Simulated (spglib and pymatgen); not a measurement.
The cell below is in an arbitrary setting: basis, origin, orientation and order of atoms are not standard.

```xyz
10
Lattice="3.9623 0.0000 5.7469 3.9623 -7.1477 2.8735 3.9623 0.0000 0.0000" Properties=species:S:1:pos:R:3 pbc="T T T"
La     1.7913    -0.8737     0.4217
La     7.7347    -5.8542     6.1686
Mo     5.7535    -4.6161     3.5908
Mo     3.7724    -2.1118     3.5908
N      5.7535    -6.0237     4.7542
N      5.7535    -2.5525     3.9508
N      7.7347    -4.1753     3.9508
N      9.7158    -5.3832     7.7302
N      3.7724    -0.7041     4.7542
N      3.7724    -1.3447     1.9833
```

Q: Reduce this cell to its standard setting and name the space group.

A: Orthorhombic, point group mm2, Pearson symbol oS20; the primitive cell holds 10 atoms. Sites, in one of the equivalent choices of origin:

Space group Ama2 (No. 40); a = 3.962 Å, b = 14.295 Å, c = 5.747 Å, α = 90.00°, β = 90.00°, γ = 90.00°

| atom | site | symmetry | x | y | z |
|---|---|---|---|---|---|
| La | 4b | m.. | 0.7500 | 0.1742 | 0.2140 |
| Mo | 4b | m.. | 0.2500 | 0.0876 | 0.6626 |
| N | 4b | m.. | 0.2500 | 0.1412 | 0.9423 |
| N | 4b | m.. | 0.2500 | 0.4432 | 0.0999 |
| N | 4b | m.. | 0.2500 | 0.1861 | 0.4602 |

The structure is the DFT-relaxed one (GGA, GGA+U or r2SCAN) of Materials Project entry mp-989603. By spglib and pymatgen, symprec 0.01 Å.
